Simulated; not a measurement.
Gas-phase reaction in SMILES: C=CB([O-])O -> C=[C-]B(O)O
Structures are relaxed separately at B3LYP-D3(BJ)/def2-TZVP, one conformer each, not searched for the lowest.

Wanted: isomerisation energy (electronic energy difference), in kJ/mol. Cores are frozen in the correlated levels unless marked. Spin-orbit coupling is left out. Non-relativistic unless marked X2C. Anions need diffuse functions: aug- sets have them; def2-D sets add few; the other sets have none. Basis-set limits of correlation are two-point, X^-3; Hartree-Fock from the larger set.

```json
[
 {"level": "HF/aug-cc-pVDZ", "program": "unnamed code", "isomerisation energy (kJ/mol)": "148.1"}
]
```

Q: What does CCSD(T)/CBS(aug-cc-pVTZ,aug-cc-pVQZ) give?

A: 148.5 kJ/mol, so HF/aug-cc-pVDZ differs from it by -0.4 kJ/mol.
